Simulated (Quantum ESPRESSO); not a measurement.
Quantum ESPRESSO run on a (100) slab of HfC (cut from a parent of space group no. 225; 8 atoms in the cell): self-consistent single point.

Method: LDA (PW92), PseudoDojo standard norm-conserving (LDA) pseudopotentials (plane waves; Quantum ESPRESSO).

The change in words: vacuum of 3 angstrom (first run: 14 Å). Reference geometry:
```yaml
crystal:
  lattice:
    - [3.29738, 0.00000, 0.00000]
    - [0.00000, 3.29738, 0.00000]
    - [0.00000, 0.00000, 20.99480]
  atoms:
    - { symbol: C, position: [0.00000, 0.00000, 0.33342] }
    - { symbol: C, position: [0.50000, 0.50000, 0.44447] }
    - { symbol: C, position: [0.00000, 0.00000, 0.55553] }
    - { symbol: C, position: [0.50000, 0.50000, 0.66658] }
    - { symbol: Hf, position: [0.00000, 0.00000, 0.44447] }
    - { symbol: Hf, position: [0.50000, 0.50000, 0.33342] }
    - { symbol: Hf, position: [0.00000, 0.00000, 0.66658] }
    - { symbol: Hf, position: [0.50000, 0.50000, 0.55553] }
```

Reference input (self-consistent single point, DFT, LDA (PW92), plane waves, PseudoDojo standard norm-conserving (LDA) pseudopotentials): ecutwfc = 85 Ry; occupations = smearing; smearing = fermi-dirac; degauss = 0.0073499 Ry; mixing_mode = local-TF; potentials = {C: C.upf, Hf: Hf.upf}; K_POINTS = automatic 6 6 1 0 0 0; conv_thr = 1e-10 Ry; mixing_beta = 0.3. This run's input differs from it in these lines:

```diff
@@ -10,3 +10,3 @@
   A = 3.29738000
-  C = 20.99479700
+  C = 9.99479500
   nat = 8
@@ -27,10 +27,10 @@
 ATOMIC_POSITIONS angstrom
-C     0.00000000    0.00000000    7.00000124
-C    -1.64869000    1.64869000    9.33159941
-C     0.00000000    0.00000000   11.66319759
-C    -1.64869000    1.64869000   13.99479576
-Hf    0.00000000    0.00000000    9.33159941
-Hf   -1.64869000    1.64869000    7.00000124
-Hf    0.00000000    0.00000000   13.99479576
-Hf   -1.64869000    1.64869000   11.66319759
+C     0.00000000    0.00000000    1.49999884
+C    -1.64869000    1.64869000    3.83159462
+C     0.00000000    0.00000000    6.16320038
+C    -1.64869000    1.64869000    8.49479616
+Hf    0.00000000    0.00000000    3.83159462
+Hf   -1.64869000    1.64869000    1.49999884
+Hf    0.00000000    0.00000000    8.49479616
+Hf   -1.64869000    1.64869000    6.16320038
 K_POINTS automatic
```

Output, abridged:

```
     Self-consistent Calculation

     iteration #  1     ecut=    85.00 Ry     beta= 0.30

     total energy              =    -500.40058840 Ry
     estimated scf accuracy    <       2.77198700 Ry

     iteration #  2     ecut=    85.00 Ry     beta= 0.30

     total energy              =    -500.06782972 Ry
     estimated scf accuracy    <       1.11109619 Ry

     iteration #  3     ecut=    85.00 Ry     beta= 0.30

     total energy              =    -500.31223917 Ry
     estimated scf accuracy    <       0.09091674 Ry

   [... 14 blocks of this kind left out ...]

     iteration # 18     ecut=    85.00 Ry     beta= 0.30

     total energy              =    -500.32430135 Ry
     estimated scf accuracy    <          1.3E-10 Ry

     iteration # 19     ecut=    85.00 Ry     beta= 0.30
     End of self-consistent calculation

     the Fermi energy is    13.5627 ev

!    total energy              =    -500.32430135 Ry
     estimated scf accuracy    <          3.2E-11 Ry
     smearing contrib. (-TS)   =      -0.00443648 Ry
     internal energy E=F+TS    =    -500.31986487 Ry

     convergence has been achieved in  19 iterations

     Forces acting on atoms (cartesian axes, Ry/au):

     atom    1 type  1   force =     0.00000000    0.00000000   -0.02666384
     atom    2 type  1   force =     0.00000000    0.00000000   -0.01449730
     atom    3 type  1   force =     0.00000000    0.00000000    0.01449730
     atom    4 type  1   force =     0.00000000    0.00000000    0.02666384
     atom    5 type  2   force =     0.00000000    0.00000000    0.00418899
   [... lines left out ...]

     Total force =     0.043330     Total SCF correction =     0.000012

          total   stress  (Ry/bohr**3)                   (kbar)     P=     -203.16
  -0.00127425   0.00000000   0.00000000         -187.45        0.00        0.00
   0.00000000  -0.00127425   0.00000000            0.00     -187.45        0.00
   0.00000000   0.00000000  -0.00159457            0.00        0.00     -234.57

   JOB DONE.
```

The run converged in 19 iterations. Against the reference run the free energy drops by 192 meV/atom and the largest force goes from 1.923 to 0.686 eV/Å.

The starting cell has typed, rounded lattice constants, without a prior relaxation at this level. The slab is cut from that crystal, and its faces are unrelaxed. Its lattice was rescaled by up to half a per cent. Spin polarisation is off, though cut faces can carry moments; the slab shows no gap.

Cost on one core of a shared machine: roughly 2 min.
